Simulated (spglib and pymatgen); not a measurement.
Film: EuIn2Rh, Cmcm (No. 63), a = 4.4053 Å, b = 10.4476 Å, c = 8.0061 Å, α = β = γ = 90.00°.

Substrate: Ge, Fd-3m, origin choice 1 (No. 227), a = b = c = 5.6749 Å, α = β = γ = 90.00°; face (001).

Task: How well do low-index faces of EuIn2Rh match Ge (001)? Give a small common cell within about 3 % in length and 1 % in angle.

Result: Several could match; the one computed here: lattice matching after Zur and McGill, cells up to 250 Å², about 3 % in length and 1 % in angle, strain as put on the film; geometry alone, chemistry at the interface ignored.

```
film face  film meshes  substrate meshes  area (Å²)  side 1 (Å)  side 2 (Å)  angle (°)  strain 1 (%)  strain 2 (%)
---------  -----------  ----------------  ---------  ----------  ----------  ---------  ------------  ------------
(100)             none                 –          –           –           –          –             –             –
(010)             none                 –          –           –           –          –             –             –
(001)                5                 7      112.7        5.67       20.06       81.9          +0.1          -2.1
(110)                5                14      225.4        5.67       39.72       90.0          +0.1          -0.8
```

Ge: Structure: Materials Project mp-32, relaxed with DFT.

Coordinates from mp-21487 of the Materials Project (computed, not measured). (spglib and pymatgen; tolerance 0.01 Å.)
